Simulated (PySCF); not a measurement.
Gas-phase reaction: GeI2 + 5 GeH4 = 3 Ge2H6 + 2 HI

Method: PySCF energies plus ideal-gas RRHO corrections (1 bar). † marks an energy on the PBE0/def2-TZVP geometry and frequencies; other levels use their own. MP2 freezes the core. All species are closed-shell singlets. I: scalar-relativistic def2 core potential, no spin-orbit coupling. Ge: all electrons, no relativistic terms. MP2 isn't extrapolated to the basis-set limit.

PBE/def2-SVP gives ΔH°(298 K) = 43 kJ.

Q: What do MP2/def2-TZVPP†, PBE0/def2-SVP†, BLYP/def2-TZVP† give?

A: MP2/def2-TZVPP†: 15 kJ; PBE0/def2-SVP†: 27 kJ; BLYP/def2-TZVP†: 81 kJ. For scale, ΔH°(298 K) is 43 kJ at this level, 32 kJ at ωB97M-V/def2-TZVP†, and runs from -2 to 81 kJ over the 17 levels computed († marks an energy on the PBE0/def2-TZVP geometry).
